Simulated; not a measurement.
A run for the program: R-r2SCAN/def2-TZVPP on CH3FOPb (SMILES C[O][Pb][F]), a point of a torsion scan. Elements past Kr take the def2 small-core potentials; no spin–orbit coupling.

Input for the program:
```yaml
crystal:
  periodic: [false, false, false]
  atoms:
    - {symbol: C, position_ang: [-0.92408188, -0.19997585, 0.13923162]}
    - {symbol: O, position_ang: [-0.39029999, 1.07375688, 0.27976062]}
    - {symbol: Pb, position_ang: [-0.65428663, 3.11623179, 0.31557823]}
    - {symbol: F, position_ang: [-2.71284511, 3.46579447, -0.01893319]}
    - {symbol: H, position_ang: [-0.44663972, -0.70595319, -0.70826091]}
    - {symbol: H, position_ang: [-2.00534789, -0.17318532, -0.03054708]}
    - {symbol: H, position_ang: [-0.72340948, -0.78331549, 1.04572299]}
basis:
  gaussian:
    orbitals: def2-TZVPP
hamiltonian:
  xc: {name: r2SCAN}
scf: {lower_state_search: off}
```

It printed:

```
WARN dft: RAYON_NUM_THREADS=1 ignored (pool sized by the plan → 1); use --threads N
Functional definition: r2SCAN
these checks for a lower state are left out or cut short: stability, starts, cluster_reference, orbital_swaps, neighbouring_geometries, increment
integrals: 0.09 GiB planned
1046 factors; their error is unknown
mean field: 0.66 GiB planned
mean field evaluation 1: about -11089.1371 eV, gradient 8.0e1 eV
mean field evaluation 2: about -10942.0674 eV, gradient 2.4e2 eV
mean field evaluation 4: about -11100.2554 eV, gradient 3.0e1 eV
mean field evaluation 8: about -11101.6819 eV, gradient 2.5e-1 eV
mean field evaluation 16: about -11101.6687 eV, gradient 1.5e-3 eV
mean field -11101.66868176 eV, -407.9787990732 hartree, gradient 8.2e-6 eV, S^2 0.000000; 0 other end points of the search recorded, 0 dependent functions left out
reference -11101.66869696 eV, -407.9787996318 hartree; 24, 24 occupied and 161, 161 virtual orbitals, 1046 factors
Total energy: -11101.66869696 eV, -407.9787996318 hartree
Checks for a lower state left out: stability, starts, cluster_reference, orbital_swaps, neighbouring_geometries, increment
```

The calculation finished and met its thresholds.

Cost: about 4 core-seconds (a rough figure).
